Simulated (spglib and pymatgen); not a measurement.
Consider the following.

```xyz
7
Lattice="2.8202 1.6282 4.5366 -2.8202 1.6282 4.5366 0.0000 -3.2565 4.5366" Properties=species:S:1:pos:R:3 pbc="T T T"
In     2.8202     1.6282     4.5366
In     0.0000     0.0000     6.8049
Rh     0.0000     1.6282    11.3416
Rh     1.4101     0.8141     2.2683
Rh    -1.4101     0.8141     2.2683
S      0.0000     0.0000     9.7330
S      0.0000     0.0000     3.8769
```

Determine the space group and list the independent atoms.

Trigonal, point group -3m, Pearson symbol hR7; the primitive cell holds 7 atoms. Sites, in one of the equivalent choices of origin:

Space group R-3m, hexagonal axes (No. 166); a = b = 5.640 Å, c = 13.610 Å, α = β = 90.00°, γ = 120.00°

```
atom  site  symmetry       x       y       z
----  ----  --------  ------  ------  ------
In      3a       -3m  0.0000  0.0000  0.0000
In      3b       -3m  0.0000  0.0000  0.5000
Rh      9d      .2/m  0.5000  0.5000  0.5000
S       6c        3m  0.0000  0.0000  0.2849
```

The structure is the DFT-relaxed one (GGA, GGA+U or r2SCAN) of Materials Project entry mp-1077883. Analysis: spglib and pymatgen, 0.01 Å.
